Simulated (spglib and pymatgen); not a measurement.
Space group C2/m (No. 12); a = 5.4766 Å, b = 9.4695 Å, c = 5.5331 Å, α = 90.00°, β = 109.67°, γ = 90.00°

```csv
atom,site,symmetry,x,y,z
Na,2a,2/m,0.0000,0.0000,0.0000
Na,2d,2/m,0.0000,0.5000,0.5000
Na,4h,2,0.5000,0.3405,0.5000
Ir,4g,2,0.0000,0.3331,0.0000
O,8j,1,0.2547,0.1843,0.2072
O,4i,m,0.2040,0.5000,0.2090
```

Q: Do the factor-group analysis of the Γ-point phonons.

A: Point group 2/m, 12 atoms in the primitive cell, 36 modes. Γ = 7Ag + 8Bg + 8Au + 13Bu. Acoustic: Au + 2Bu. IR active: 7Au + 11Bu. Raman active: 7Ag + 8Bg. Silent: none. (Labels as in phonopy's character tables, standard setting.)

Coordinates from mp-754844 of the Materials Project (computed, not measured). Worked out with spglib and pymatgen to 0.01 Å.
